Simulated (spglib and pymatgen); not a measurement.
## Tm$_{2}$Sn$_{2}$O$_{7}$: a form to analyse

A powder of Tm2Sn2O7 is cubic.

Simulated powder pattern, Fe Kα, λ = 1.93735 Å (kinematic, ideal powder, no thermal factors, no anomalous dispersion; the 18 strongest lines at most, above 1 %, up to 2θ = 90°):

| 2θ (°) | I/Imax (%) |
|---|---|
| 18.73 | 3.1 |
| 36.31 | 1.2 |
| 37.99 | 100 |
| 44.15 | 34 |
| 48.35 | 3.6 |
| 58.45 | 1.4 |
| 64.21 | 45 |
| 67.54 | 1.1 |
| 77.11 | 43 |
| 81.23 | 10.0 |

### Question
Index the lines and give the lattice centring and cell parameters.

### Answer
With 1/d² = (h² + k² + l²)/a², the values of sin²θ stand in the ratios 3 : 11 : 12 : 16 : 19 : 27 : 32 : 35 : 44 : 48. Centring F, a = 10.310 Å, b = 10.310 Å, c = 10.310 Å, α = 90.00°, β = 90.00°, γ = 90.00°. Lines: 18.73° (111), 36.31° (311), 37.99° (222), 44.15° (400), 48.35° (331), 58.45° (511)+(333), 64.21° (440), 67.54° (531), 77.11° (622), 81.23° (444). The structure behind the pattern has space group Fd-3m, origin choice 1 (No. 227); the lines alone need not fix it.

Coordinates from mp-3334 of the Materials Project (computed, not measured). By spglib and pymatgen, symprec 0.01 Å.
